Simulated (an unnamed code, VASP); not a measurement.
# Cross-check of Be3C between VASP and the unnamed code

Wanted: the spread between two codes on one cell, functional and k mesh. The cell is invented: other elements were put on sites of a known structure type. It may not be a known or stable phase. The cell is taken from a series of VASP runs on this material, whose earlier steps may have relaxed, scaled or displaced it; both programs get it as it stands.

Program: the unnamed code. Level of theory: plane waves, with VASP 6.6.1 beside it; single point at PBE. Results are calculated unless marked as measured.

## 1. Starting point

It takes space group I4/mmm (No. 139, tetragonal). The conventional cell has a = 2.957 Å, b = 2.957 Å, c = 6.402 Å, α = 90.00°, β = 90.00°, γ = 90.00°. Be has 8 Be at 2.09 to 2.18 Å and 4 C at 2.18 Å nearest. Nearest to Be lie 4 C at 2.09 Å and 8 Be at 2.18 Å. Nearest to C lie 12 Be at 2.09 to 2.18 Å. Farther neighbours are not listed.

## 2. VASP: single point, PBE

With cell and atoms fixed, the geometry can't cause a difference; cores, projectors, grids and the points listed under the comparison can.

Lines of VASP's logs that name or quote its potential files are left out.

File INCAR:

```
SYSTEM = Be3C
PREC = Accurate
ENCUT = 520
EDIFF = 1E-06
NELM = 100
ISMEAR = -1
SIGMA = 0.05
LREAL = .FALSE.
ALGO = Normal
GGA = PE
NBANDS = 11
LORBIT = 11
LWAVE = .FALSE.
LCHARG = .TRUE.
ISIF = 2
LELF = .TRUE.
LVHAR = .TRUE.
```

File POSCAR:

```
Be3C
1.0
   -1.4783698753      1.4783698753      3.2010900343
    1.4783698753     -1.4783698753      3.2010900343
    1.4783698753      1.4783698753     -3.2010900343
Be C
3 1
Direct
    0.7500000000      0.2500000000      0.5000000000
    0.2500000000      0.7500000000      0.5000000000
    0.5000000000      0.5000000000      0.0000000000
    0.0000000000      0.0000000000      0.0000000000
```

File KPOINTS:

```
Automatic mesh
0
Gamma
9 9 9
0 0 0
```

The projector-augmented-wave data sets are Be and C (PBE family, release 64).

Started as:

```sh
$ mpirun -np 2 vasp_std
```

Numbers of over 12 decimals in the logs are rounded to 6 here.

Log:

```text
[banner, memory and clock lines left out]
running    2 mpi-ranks, on    1 nodes
 distrk:  each k-point on    2 cores,    1 groups
 distr:  one band on    1 cores,    2 groups

 POSCAR found type information on POSCAR BeC
 POSCAR found :  2 types and       4 ions
 LDA part: xc-table for (Slater+PW92), standard interpolation
|                                                                             |
|           W    W    AA    RRRRR   N    N  II  N    N   GGGG   !!!           |
|           W    W   A  A   R    R  NN   N  II  NN   N  G    G  !!!           |
|           W    W  A    A  R    R  N N  N  II  N N  N  G       !!!           |
|           W WW W  AAAAAA  RRRRR   N  N N  II  N  N N  G  GGG   !            |
|           WW  WW  A    A  R   R   N   NN  II  N   NN  G    G                |
|           W    W  A    A  R    R  N    N  II  N    N   GGGG   !!!           |
|                                                                             |
|     The number of bands has been changed from the values supplied in        |
|     The orbitals not found in the WAVECAR file will be initialized with     |
|     random numbers, which is usually adequate. For correlated               |
|     calculations, however, you should redo the groundstate calculation.     |
|     I found NBANDS = 11. Now, NBANDS = 12.                                  |
|                                                                             |

 POSCAR, INCAR and KPOINTS ok, starting setup
 FFT: planning ... GRIDC
 FFT: planning ... GRID_SOFT
 FFT: planning ... GRID
 WAVECAR not read
 entering main loop
       N       E                     dE             d eps       ncg     rms          rms(c)
DAV:   1     0.726766226957E+01    0.72677E+01   -0.46562E+03  1800   0.752E+02
DAV:   2    -0.166959250972E+02   -0.23964E+02   -0.22329E+02  2328   0.130E+02
DAV:   3    -0.178607819099E+02   -0.11649E+01   -0.11403E+01  2476   0.222E+01
DAV:   4    -0.178700572106E+02   -0.92753E-02   -0.92710E-02  2096   0.231E+00
DAV:   5    -0.178701164091E+02   -0.59199E-04   -0.59195E-04  2464   0.156E-01    0.246E+00
DAV:   6    -0.177420965091E+02    0.12802E+00   -0.25338E-01  2140   0.263E+00    0.133E+00
DAV:   7    -0.177233812911E+02    0.18715E-01   -0.20144E-02  2172   0.126E+00    0.772E-01
DAV:   8    -0.177176433683E+02    0.57379E-02   -0.31589E-03  2016   0.655E-01    0.546E-02
DAV:   9    -0.177175702272E+02    0.73141E-04   -0.15631E-04  2336   0.854E-02    0.249E-02
DAV:  10    -0.177175706107E+02   -0.38352E-06   -0.22172E-05  2096   0.380E-02    0.580E-03
DAV:  11    -0.177175703234E+02    0.28731E-06   -0.24707E-06  1892   0.948E-03
   1 F= -.17717570E+02 E0= -.17715509E+02  d E =-.412252E-02
```

OUTCAR, selected parts (step 2):

```text
ion  position               nearest neighbor table
   1  0.750  0.250  0.500-   2 2.09   2 2.09   2 2.09   2 2.09   3 2.18   3 2.18   4 2.18   4 2.18
                             4 2.18   3 2.18   4 2.18   3 2.18
   2  0.250  0.750  0.500-   1 2.09   1 2.09   1 2.09   1 2.09   4 2.18   4 2.18   3 2.18   3 2.18
                             4 2.18   3 2.18   4 2.18   3 2.18
   3  0.500  0.500  0.000-   4 2.09   4 2.09   4 2.09   4 2.09   2 2.18   2 2.18   1 2.18   1 2.18
                             2 2.18   1 2.18   2 2.18   1 2.18
   4  0.000  0.000  0.000-   3 2.09   3 2.09   3 2.09   3 2.09   1 2.18   1 2.18   2 2.18   2 2.18
                             2 2.18   1 2.18   2 2.18   1 2.18

  LATTYP: Found a body centered tetragonal cell.
 ALAT       =     2.9567397506
 C/A-ratio  =     2.1652835923

 Subroutine GETGRP returns: Found 16 space group operations
 (whereof 16 operations were pure point group operations)

The static configuration has the point symmetry D_4h.

 Found     75 irreducible k-points:

   k-points           NKPTS =     75   k-points in BZ     NKDIM =     75   number of bands    NBANDS=     12

   dimension x,y,z NGX =    28 NGY =   28 NGZ =   28
   dimension x,y,z NGXF=    56 NGYF=   56 NGZF=   56

   ENCUT  =  520.0 eV  38.22 Ry    6.18 a.u.   7.11  7.11  7.11*2*pi/ulx,y,z

   NELECT =      10.0000    total number of electrons

 k-points in reciprocal lattice and weights: Automatic mesh
   0.00000000  0.00000000  0.00000000       0.001
   0.11111111 -0.00000000  0.00000000       0.011
   0.22222222  0.00000000  0.00000000       0.011
   0.33333333 -0.00000000  0.00000000       0.011
   0.44444444  0.00000000  0.00000000       0.011
   0.11111111  0.11111111  0.00000000       0.011
   0.22222222  0.11111111  0.00000000       0.022
   0.33333333  0.11111111  0.00000000       0.022
   0.44444444  0.11111111  0.00000000       0.022
[...]
-0.44444444  0.44444444  0.44444444       0.005
  -0.44444444 -0.44444444  0.44444444       0.003

 average (electrostatic) potential at core
       1 -32.1516       2 -32.1516       3 -31.6643       4 -47.2794

 E-fermi :   8.6225

 k-point     1 :       0.0000    0.0000    0.0000
  band No.  band energies     occupation
      1      -6.7324      2.00000
      2       3.0504      2.00000
      3       6.6200      2.00000
      4       6.6200      2.00000
      5       7.1455      2.00000
      6       9.7773      0.00000
      7       9.7773      0.00000
      8      10.6275      0.00000
      9      12.8913      0.00000
     10      15.1630      0.00000
    ...

 k-point     2 :       0.1111   -0.0000    0.0000
  band No.  band energies     occupation
    ...
      2       2.9264      2.00000
      3       5.3311      2.00000
      4       6.6493      2.00000
      5       7.6654      2.00000
      6       8.1870      1.99967
      7      10.1555      0.00000
      8      12.5562      0.00000
      9      13.5723      0.00000
     10      15.5748      0.00000
     11      17.3315      0.00000
    ...

 k-point     3 :       0.2222    0.0000    0.0000
  band No.  band energies     occupation
      1      -6.0543      2.00000
      2       2.3753      2.00000
      3       3.5933      2.00000
      4       6.2438      2.00000
      5       6.8076      2.00000
      6       9.0697      0.00026
      7      11.1398      0.00000
      8      13.6699      0.00000
      9      14.8829      0.00000
     10      15.4275      0.00000
    ...

  Total       -0.0163089     -0.0163089     -0.1287041      0.0000000     -0.0000000      0.0000000
  in kB       -0.9337084     -0.9337084     -7.3684971      0.0000000     -0.0000000      0.0000000
  external PRESSURE =      -3.0786380 kB  Pullay stress =       0.0000000 kB

  energy-cutoff  :      520.00
  volume of cell :       27.98
      direct lattice vectors                 reciprocal lattice vectors
    -1.478369875  1.478369875  3.201090034     0.000000000  0.338210355  0.156196794
     1.478369875 -1.478369875  3.201090034     0.338210355  0.000000000  0.156196794
     1.478369875  1.478369875 -3.201090034     0.338210355  0.338210355  0.000000000

 POSITION                                       TOTAL-FORCE (eV/Angst)
 -----------------------------------------------------------------------------------
      0.00000      1.47837      1.60055         0.000000     -0.000000     -0.000000
      1.47837      0.00000      1.60055        -0.000000      0.000000      0.000000
      0.00000      0.00000      3.20109        -0.000000      0.000000      0.000000
      0.00000      0.00000      0.00000        -0.000000      0.000000      0.000000
 -----------------------------------------------------------------------------------
    total drift:                               -0.000000     -0.000000     -0.000000

  FREE ENERGIE OF THE ION-ELECTRON SYSTEM (eV)
  ---------------------------------------------------
  free  energy   TOTEN  =       -17.7175703234 eV

  energy  without entropy=      -17.7134477994  energy(sigma->0) =      -17.71550906

 total charge
# of ion       s       p       d       tot
------------------------------------------
    1        0.400   0.753   0.000   1.152
    2        0.400   0.753   0.000   1.152
    3        0.410   0.778   0.000   1.188
    4        0.883   1.386   0.000   2.269
--------------------------------------------------
tot          2.091   3.669   0.000   5.761

[... 3 further parts left out ...]
```

The run ends at a pressure of -0.31 GPa.

## 3. The unnamed code: single point, PBE

The unnamed code runs on its default PAW (the set named soft_2) files.

The same cell, functional, mesh and smearing now go to the unnamed code, which takes its cutoff from its data sets.

File input.yaml:

```yaml
crystal:
  lattice:
    - [-1.4783698753, 1.4783698753, 3.2010900343]
    - [1.4783698753, -1.4783698753, 3.2010900343]
    - [1.4783698753, 1.4783698753, -3.2010900343]
  atoms:
    - { symbol: Be, position: [0.75, 0.25, 0.5] }
    - { symbol: Be, position: [0.25, 0.75, 0.5] }
    - { symbol: Be, position: [0.5, 0.5, 0.0] }
    - { symbol: C, position: [0.0, 0.0, 0.0] }
hamiltonian:
  xc: pbe
  pseudopotentials: { kind: paw }
kpoints:
  mp_grid: { grid: [9, 9, 9] }
scf:
  occupations: { method: fermi_dirac, width: 0.05 }
  n_extra_bands: 5
output:
  forces: true
  stress: true
  eigenvalues: true
  write_density: true
  write_potential: true
  elf: true
  volumetric_format: npy
```

Started as:

```sh
$ dft run input.yaml --threads 2 --pin off --max-ram 4608MiB --backend cpu --events-out ev --progress --plain --runs-dir out
```

Log:

```text
scf.n_extra_bands = 5 over 5 filled bands (N_el = 10.0): the run solves 10 bands
Engine: dft, aarch64-unknown-linux-gnu
Pseudopotentials: kind: paw
Pseudopotential: Be, paw, valence charge 2, recommended cutoff 420 eV (normal), Be.paw
Pseudopotential: C, paw, valence charge 4, recommended cutoff 420 eV (normal), C.paw
Functional definition: PBE
  parameter kappa = 0.804
  parameter beta = 0.066725
  exchange = pbe_x(kappa = kappa, mu = beta*pi^2/3)
  correlation = pbe_c(beta = beta)
Crystal: 4 atoms, lattice volume = 27.985 Å³
Basis set: ecut = 420 eV, 551 PW (Γ), exchange–correlation on 54×54×54 points (8 copies of the dense FFT grid, shifted against one another)
Bands: 10, of which v1, the nominal top of the filled ones, is band 5 counted from 1 (4 counted from 0)
Symmetry: 16 space group operations
Space group: I4/mmm (ITA 139), of the structure as read, at distance tolerance 3.0e-5 Å
k-points: 75 of 729
Non-local potential: Be, projectors of the file, l = 0: 2, l = 1: 2, l = 2: 1
Non-local potential: C, projectors of the file, l = 0: 2, l = 1: 2, l = 2: 1
PAW form: soft (Blöchl's): semilocal exchange-correlation on the pseudo side does not see the compensation charge
PAW one-centre angular grid: Be, 110 points (default); XC on 64 Gauss nodes
PAW one-centre angular grid: C, 110 points (default); XC on 64 Gauss nodes
Initial density: superposition of atomic densities (neutral atoms: chi_scale 0, normalization atom), corrected by the library's trained network
Initial wavefunctions: pseudopotential atomic-orbital guess
Functional: x = pbe(κ = 0.804, μ = 0.219515), c = pbe(β = 0.066725)
SCF iter   1: F=—  HF=-526.420824 eV  |F-HF|=—  |Δ(HF+E_count)|=         —  Δρ=6.43e-3  dr2=1.23e-2  ethr=1.77e-3  ⟨swp⟩=5.5  Hψ=4847  notcnv=0
preconditioner: auto → none  [metal: Δε(μ)=0.093 eV  Ē_g=11.630 eV  σ=0.050 eV  W_gap=0.40  n_scr=2 (ndim 8)  ℏωp=22.2 eV  f_vac=0.000  D(μ)=0.49/eV (n_scr^D=0)  sad-step TF]
SCF iter   2: F=—  HF=-526.419079 eV  |F-HF|=—  |Δ(HF+E_count)|=   1.74e-3  Δρ=3.93e-3  dr2=5.08e-3  ethr=1.23e-4  ⟨swp⟩=1.0  Hψ=1350  notcnv=0
SCF iter   3: F=—  HF=-526.417691 eV  |F-HF|=—  |Δ(HF+E_count)|=   1.39e-3  Δρ=2.51e-4  dr2=1.07e-5  ethr=5.08e-5  ⟨swp⟩=2.5  Hψ=1041  notcnv=0
SCF iter   4: F=—  HF=-526.417689 eV  |F-HF|=—  |Δ(HF+E_count)|=   1.60e-6  Δρ=6.16e-5  dr2=3.76e-7  ethr=1.07e-7  ⟨swp⟩=2.3  Hψ=1030  notcnv=0
iter 5 did not close the SCF: its close was put off for the readings that it lacked (scf_convergence_deferred on its scf_iter line)
SCF iter   5: F=-526.417689 eV  HF=-526.417689 eV  |F-HF|=2.28e-9  |Δ(HF+E_count)|=   2.44e-7  Δρ=6.16e-6  dr2=7.15e-9  ethr=3.76e-9  ⟨swp⟩=2.3  Hψ=1080  notcnv=0
SCF iter   6: F=-526.417689 eV  HF=-526.417689 eV  |F-HF|=8.21e-11  |Δ(HF+E_count)|=   1.25e-9  Δρ=7.73e-7  dr2=1.59e-10  ethr=7.15e-11  ⟨swp⟩=5.5  Hψ=3580  notcnv=0
the search or the solves at the SCF's close seem to have found levels that the self-consistency loop had missed (the run counts 1). By its estimate they hold under 1e-12 electrons; where the run keeps them, the occupations were computed again with them
SCF 1 converged in 6 iterations: F = -526.417689 eV  dr2 = 1.59e-10
  greatest PAW one-centre occupation: 0.660 electrons in one spin orbital (limit 2), on the C atom at site 3 (counted from 0), in its partial waves of l = 0
SCF converged after 6 iterations
Free energy (F): -526.417689 eV
Harris-Foulkes:  -526.417689 eV  (|F-HF|=8.21e-11)
Internal energy: -526.413552 eV  (E = F + TS)
E sigma→0 (E₀):  -526.415621 eV
Entropy (-TS):   -0.004137 eV (-1.034 meV/atom)
Fermi energy:    10.281600 eV
--- Per-component energies (eV) ---
  E_band       = 36.193575
  E_kinetic    = 149.769955
  E_local      = -65.950183  (includes V_loc(G=0)·N_el)
  E_nonlocal   = 40.091790
  E_hartree    = 22.128360
  E_xc         = -107.588313
  E_vxc        = -122.307323  (∫ρ·V_xc dr)
  E_paw        = -276.928209  (= ΣΔE_a)
  E_vpaw       = -9.667287  (= ΣTr[D̂ρ^β])
  E_aug_tail   = 0.000003  (compensation charges beyond the density's cutoff)
  E_ewald      = -287.936956
  E_smearing   = -0.004137  (= −TS)
  E_closure    = 0.000000  (closes the sum)
  Σ components = -526.417689   (vs F -526.417689, Δ=0.00e0)
--- Forces (eV/Å), atoms counted from 1 ---
  atom   1  Be    -0.00000000     0.00000000    -0.00000000
  atom   2  Be     0.00000000     0.00000000     0.00000000
  atom   3  Be     0.00000000     0.00000000     0.00000000
  atom   4  C     -0.00000000    -0.00000000     0.00000000
  max |Σ_I F_I| component: 1.81e-30 eV/Å
--- Stress (GPa, compression-positive) ---
       -0.363075      -0.000000       0.000000
       -0.000000      -0.363075      -0.000000
        0.000000      -0.000000      -0.933234
  P = ⅓ Tr σ = -0.5531 GPa (-5.531 kbar)
--- Band table (eV; the first three rows and the last of 75) ---
  k-point 0: bands = ["-5.0698", "4.7111", "8.2773", "8.2773", "8.8028", "11.4340", "11.4340", "12.2856", "14.5582", "16.8191"]
  k-point 1: bands = ["-4.7808", "5.0188", "7.1446", "7.1876", "8.8946", "9.7191", "11.3482", "15.3846", "16.0356", "16.7785"]
  k-point 2: bands = ["-3.9247", "5.3275", "5.3826", "5.9459", "7.3529", "9.7289", "11.1328", "14.9053", "18.3612", "18.5120"]
  k-point 74: bands = ["-3.5157", "-0.1511", "5.3409", "6.4878", "11.9625", "14.5055", "15.6677", "16.1307", "16.4403", "19.8537"]
```

Run time: 2.1 s. Hardware: 2 threads of Arm Neoverse N1, shared host; peak memory 0.3 GiB.

Reading the cycles: dr2 is the Hartree energy of the density residual (eV), the measure of convergence; HF is the Harris–Foulkes estimate of the energy, which meets the free energy F at convergence.

The run ends at a pressure of -0.55 GPa.

## 4. Differences

Known differences besides the potentials themselves: the cutoff is 420 eV in the unnamed code and 520 eV in VASP; VASP leaves aspherical gradient terms in its spheres out (LASPH is not set), the unnamed code keeps them. Total energies have different zeros and are not compared.

The two programs side by side:

| quantity | unnamed code | VASP | difference |
| --- | --- | --- | --- |
| pressure (GPa) | -0.55 | -0.31 | -0.25 |
| pressure without the unnamed code's Pulay correction (GPa) | -0.76 | -0.31 | -0.45 |

The unnamed code's pressure holds a Pulay correction of 0.20 GPa; VASP's holds none.

## 5. Summary of results

| Property | Result |
| --- | --- |
| difference in pressure (single point, PBE) | -0.25 GPa |

In words: The difference in pressure is -0.25 GPa (single point, PBE), within the 1 GPa picked in this series as the mark of a large difference. Such differences can come from data sets, numerical settings and the points named under the comparisons, not from the functional's error against experiment.

[Lines on the potential files, build, host, timing and source positions are cut from VASP's logs without a mark.]

[Logs are printed without paths, hosts, clocks, repeated set-up lines and the standing remarks that a program may print on its own settings, such as how far it seeks lower states.]

[Hosts, paths, dates, database ids (printed as entryN), source tags and the programs' standing remarks are cut or masked in the printed files.]
